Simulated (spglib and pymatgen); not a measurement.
Space group Pnnm (No. 58); a = 7.9647 Å, b = 8.4304 Å, c = 5.6810 Å, α = β = γ = 90.00°

```csv
atom,site,symmetry,x,y,z
Cu,4e,..2,0.0000,0.0000,0.2478
Cu,4g,..m,0.3504,0.1151,0.0000
P,4g,..m,0.2301,0.2478,0.5000
O,4g,..m,0.1233,0.0794,0.0000
O,4g,..m,0.1335,0.0853,0.5000
O,4g,..m,0.5963,0.1178,0.0000
O,8h,1,0.3360,0.2580,0.2782
```

All O atoms are moved by 0.15 Å along [001], the rest is kept.

Task: What space group results, and how do the sites split?

Result: Orthorhombic, point group mm2 (order 4, from 8), Pearson symbol oP32. Sites in one of the equivalent settings:

Space group Pnn2 (No. 34); a = 7.965 Å, b = 8.430 Å, c = 5.681 Å, α = 90.00°, β = 90.00°, γ = 90.00°

```json
[
 {"atom": "Cu", "site": "2a", "symmetry": "..2", "x": "0.0000", "y": "0.0000", "z": "0.2478"},
 {"atom": "Cu", "site": "2a", "symmetry": "..2", "x": "0.0000", "y": "0.0000", "z": "0.7522"},
 {"atom": "Cu", "site": "4c", "symmetry": "1", "x": "0.3504", "y": "0.1151", "z": "0.0000"},
 {"atom": "P", "site": "4c", "symmetry": "1", "x": "0.2301", "y": "0.2478", "z": "0.5000"},
 {"atom": "O", "site": "4c", "symmetry": "1", "x": "0.1233", "y": "0.0794", "z": "0.0264"},
 {"atom": "O", "site": "4c", "symmetry": "1", "x": "0.1335", "y": "0.0853", "z": "0.5264"},
 {"atom": "O", "site": "4c", "symmetry": "1", "x": "0.5963", "y": "0.1178", "z": "0.0264"},
 {"atom": "O", "site": "4c", "symmetry": "1", "x": "0.3360", "y": "0.2580", "z": "0.3046"},
 {"atom": "O", "site": "4c", "symmetry": "1", "x": "0.1640", "y": "0.7580", "z": "0.2482"}
]
```

Structure: Materials Project mp-1203235, relaxed with DFT. (spglib and pymatgen; tolerance 0.01 Å.)
